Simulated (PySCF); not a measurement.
Gas-phase reaction: WOCl₄ + 2 Cl ⇌ WCl₆ + O

Energies from PySCF (xtb for GFN2), thermal terms from the rigid-rotor harmonic-oscillator model, ideal gas at 1 bar. † marks an energy on the PBE0/def2-TZVP geometry and frequencies; other levels use their own. CCSD(T) freezes the core. Open shells (unrestricted): Cl (multiplicity 2, electronic degeneracy 6), O (multiplicity 3, electronic degeneracy 9); the rest are closed-shell singlets. GFN2 has no spin-polarisation term. Spin-orbit splitting is ignored; it lowers the true energy and changes the entropy of Cl, O. W: scalar-relativistic def2 core potential, no spin-orbit coupling. CCSD(T) isn't extrapolated to the basis-set limit. The harmonic model lacks anharmonicity and excited electronic states, which grow with temperature; levels with a mode under 35 cm⁻¹ are left out. Soft modes under 120 cm⁻¹ make the harmonic entropy rough for WOCl₄, WCl₆. Warning, large T1 diagnostic: WCl₆, WOCl₄ (CCSD(T)/def2-SVP†).

```csv
level,"ΔE electronic, kJ","ΔH°(298 K), kJ","ΔS°(298 K), J/K","ΔG°(800 K), kJ"
CCSD(T)/def2-SVP†,131,130,-144,243
GFN2-xTB,238,236,-138,345
HF/def2-TZVP†,107,105,-144,218
M06-2X/def2-TZVP†,128,126,-144,239
PBE/def2-TZVP†,105,104,-144,217
r2SCAN/def2-TZVP†,84,82,-144,195
ωB97M-V/def2-TZVP†,113,111,-144,224
```
ΔH° is lowest at r2SCAN/def2-TZVP† and highest at GFN2-xTB. No reference value is set beside these.
